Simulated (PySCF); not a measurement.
Gas-phase reaction: 2 CH₃SiH₃ + 5 C₂H₄ = 2 H₃SiCCH + 4 C₂H₆

Energies from PySCF, thermal terms from the rigid-rotor harmonic-oscillator model, ideal gas at 1 bar. † marks an energy on the PBE0/def2-TZVP geometry and frequencies; other levels use their own. CCSD(T) freezes the core. 6-31G* has spherical d functions here. All species are closed-shell singlets. CCSD(T) isn't extrapolated to the basis-set limit.

| level | ΔH°(298 K), kJ |
|---|---|
| CCSD(T)/def2-TZVPP† | -75 |
| HF/6-31G* | … |
| M06-2X/def2-TZVP† | … |
| PBE/def2-TZVP† | … |
| PBE0/def2-QZVP† | -75 |
| ωB97M-V/def2-TZVP† | -72 |
| ωB97X-V/def2-TZVP† | -83 |

Problem. What belongs in the gaps?

Solution. 
- HF/6-31G*, ΔH°(298 K), kJ: -91
- M06-2X/def2-TZVP†, ΔH°(298 K), kJ: -85
- PBE/def2-TZVP†, ΔH°(298 K), kJ: -66
